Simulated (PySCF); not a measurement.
## Worked example: chemical shift, span and skew from a shielding tensor

Si(CCH)2(H)(OH) (C4H4OSi), SMILES C#C[SiH](O)C#C. Atoms are numbered in the order given.

```xyz
10

Si    -0.4305    -0.4759     0.0000
O      0.4272    -1.9016     0.0000
C     -0.0412     0.5420     1.4786
C      0.2219     1.2065     2.4679
C     -0.0412     0.5420    -1.4786
C      0.2219     1.2065    -2.4679
H     -1.8522    -0.8693     0.0000
H      1.3919    -1.8254     0.0000
H      0.4508     1.7935     3.3388
H      0.4508     1.7935    -3.3388
```
Charge 0, spin multiplicity 1.

Geometry: TPSSh-D3(BJ)/def2-SVP. This is a generated structure with no PubChem entry under its InChIKey; it may be hypothetical. The values are those of a single conformer.

GIAO shieldings from PBE0/pcSseg-1 (PySCF), non-relativistic, no solvent. The symmetric part of the tensor of C4 has the principal values -1.7, 3.9, 243.2 ppm. The same nucleus in TMS has σ = 186.3 ppm at this level (PySCF, at its B3LYP-D3(BJ)/def2-TZVP geometry).

### Question
Work out the isotropic shielding, the ¹³C shift against TMS, the span and the skew.

### Answer

σ(iso) = (σ11 + σ22 + σ33)/3 = 81.8 ppm. δ = σ(ref) − σ(iso) = 186.3 − (81.8) = 104.5 ppm.
Span Ω = σ33 − σ11 = 244.9 ppm. Skew κ = 3(σ(iso) − σ22)/Ω = 0.95. Tumbling in solution averages the tensor to δ; in a static solid the shielding alone would spread this spin-1/2 line over Ω.
